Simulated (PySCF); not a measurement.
A structure optimised at PBE-D3(BJ)/def2-SVP, used in a PySCF frequency run:

```
Ge
H 1 1.5511
H 1 1.5511 2 111.54
Se 1 2.3770 2 104.02 3 120.93
H 4 1.4853 1 92.17 2 179.80
Se 1 2.3770 2 112.02 3 -116.13
H 6 1.4853 1 92.17 2 -59.60
```
Charge 0, spin multiplicity 1.

Question: Write its SMILES, formula and point group.

Answer: [SeH][GeH2][SeH], GeH₄Se₂, C2

Question: What are its rotational constants (standard atomic weights)?

Answer: 5.0666, 0.79518, 0.69957 GHz
